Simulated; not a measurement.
The lowest singlet and triplet of C8H8 (SMILES C=c1ccc(=C)cc1); geometries from B3LYP-D3(BJ)/def2-TZVP, each state relaxed from the structure named, with no frequency check.
Singlet (charge 0, multiplicity 1):
```xyz
16

C     -2.749    -0.107     0.452
C     -1.420    -0.055     0.233
C     -0.504    -1.013     0.834
C      0.820    -0.962     0.617
C      1.420     0.055    -0.233
C      2.749     0.107    -0.452
C      0.504     1.013    -0.834
C     -0.820     0.962    -0.617
H     -3.186    -0.867     1.086
H     -3.422     0.610     0.001
H     -0.926    -1.781     1.472
H      1.479    -1.688     1.077
H      3.186     0.867    -1.086
H      3.422    -0.610    -0.001
H      0.926     1.781    -1.472
H     -1.479     1.688    -1.077
```
Triplet (charge 0, multiplicity 3):
```csv
atom,x (Å),y (Å),z (Å)
C,-2.8159,-0.1097,0.4629
C,-1.4033,-0.0547,0.2307
C,-0.5286,-0.9883,0.8187
C,0.8359,-0.9352,0.5944
C,1.4033,0.0547,-0.2307
C,2.8159,0.1097,-0.4629
C,0.5286,0.9883,-0.8187
C,-0.8359,0.9352,-0.5944
H,-3.2437,-0.8724,1.0974
H,-3.4805,0.6104,0.0081
H,-0.9372,-1.7611,1.4582
H,1.4847,-1.6668,1.0600
H,3.2437,0.8724,-1.0974
H,3.4805,-0.6104,-0.0081
H,0.9372,1.7611,-1.4582
H,-1.4847,1.6668,-1.0600
```

A positive gap puts the triplet lower; no zero-point energy. R- takes a restricted singlet. U- takes an unrestricted singlet (broken symmetry where lower, unprojected). The triplet is unrestricted in single-reference levels. Active spaces average the two states.

Frozen-core correlation.

Programs: an electronic-structure code.

Problem. Estimate the gap E(singlet) − E(triplet), adiabatic that U-wB97X-V/def2-TZVPP returns for this input.

Solution. -32.5 kcal/mol

Problem. Predict the gap E(singlet) − E(triplet), adiabatic from FIC-MRCISD+Q on SA-CASSCF(8,8)/cc-pVDZ.

Solution. -36.1 kcal/mol

Problem. What gap E(singlet) − E(triplet), adiabatic does R-MP2/cc-pVDZ give?

Solution. -50.7 kcal/mol

Doubts at one or more of the structures used: a restricted determinant that unrestricted orbitals would lower (R-MP2/cc-pVDZ); a spin-contaminated determinant (R-MP2/cc-pVDZ).
